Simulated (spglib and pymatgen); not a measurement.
```
CELL_PARAMETERS angstrom
      5.72495     0.00000     0.00000
      0.00000     5.93395     0.00000
     -5.71971     0.00000     8.26259
ATOMIC_POSITIONS crystal
  Ca 0.23890 0.69970 0.75220
  Ca 0.23890 0.30030 0.25220
  Ca 0.50150 0.74670 0.50090
  Ca 0.50150 0.25330 0.00090
  La 0.76230 0.80140 0.24800
  La 0.76230 0.19860 0.74800
  Sb 0.99940 0.25040 0.49910
  Sb 0.99940 0.74960 0.99910
  O  0.10920 0.46630 0.93490
  O  0.10920 0.53370 0.43490
  O  0.89030 0.03230 0.06550
  O  0.89030 0.96770 0.56550
  O  0.76830 0.43120 0.55390
  O  0.76830 0.56880 0.05390
  O  0.23260 0.06910 0.44590
  O  0.23260 0.93090 0.94590
  O  0.34140 0.30120 0.72940
  O  0.34140 0.69880 0.22940
  O  0.65590 0.20230 0.27020
  O  0.65590 0.79770 0.77020
```

**Question.** Give the reciprocal lattice vectors (with 2π) and the volume of the Brillouin zone.

**Answer.** rows in 1/Å:
```
1.0975  0.0000  0.7597
0.0000  1.0589  0.0000
0.0000  0.0000  0.7604
```

Zone volume 0.8837 Å⁻³.

**Question.** Reduce the Γ-centred 9×8×6 Monkhorst–Pack mesh by symmetry and time reversal: how many points are left?

**Answer.** 140 of 432.

The structure is the DFT-relaxed one (GGA, GGA+U or r2SCAN) of Materials Project entry mp-1227469. By spglib and pymatgen, symprec 0.01 Å.
